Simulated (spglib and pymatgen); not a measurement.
```cif
data_H14La2Ni10
_chemical_formula_sum 'La2 Ni10 H14'
_space_group_name_H-M_alt 'P63mc'
_space_group_IT_number 186
_space_group_name_Hall 'P 6c -2c'
_cell_length_a 5.32039
_cell_length_b 5.32039
_cell_length_c 8.64433
_cell_angle_alpha 90.000
_cell_angle_beta 90.000
_cell_angle_gamma 120.000
loop_
_atom_site_label
_atom_site_type_symbol
_atom_site_symmetry_multiplicity
_atom_site_Wyckoff_symbol
_atom_site_fract_x
_atom_site_fract_y
_atom_site_fract_z
_atom_site_occupancy
La1 La 2 a 0.00000 0.00000 0.48002 1
Ni1 Ni 6 c 0.50087 0.00173 0.24931 1
Ni2 Ni 2 b 0.33333 0.66667 0.49371 1
Ni3 Ni 2 b 0.33333 0.66667 0.01866 1
H1 H 6 c 0.50655 0.01311 0.44071 1
H2 H 2 b 0.66667 0.33333 0.17765 1
H3 H 6 c 0.15351 0.30702 0.22522 1
```

Task: Do the factor-group analysis of the Γ-point phonons.

Result: Point group 6mm, 26 atoms in the primitive cell, 78 modes. Γ = 10A1 + 3A2 + 10B1 + 3B2 + 13E1 + 13E2. Acoustic: A1 + E1. IR active: 9A1 + 12E1. Raman active: 9A1 + 12E1 + 13E2. Silent: 3A2 + 10B1 + 3B2. (Labels as in phonopy's character tables, standard setting.)

Coordinates from mp-23671 of the Materials Project (computed, not measured). (spglib and pymatgen; tolerance 0.01 Å.)
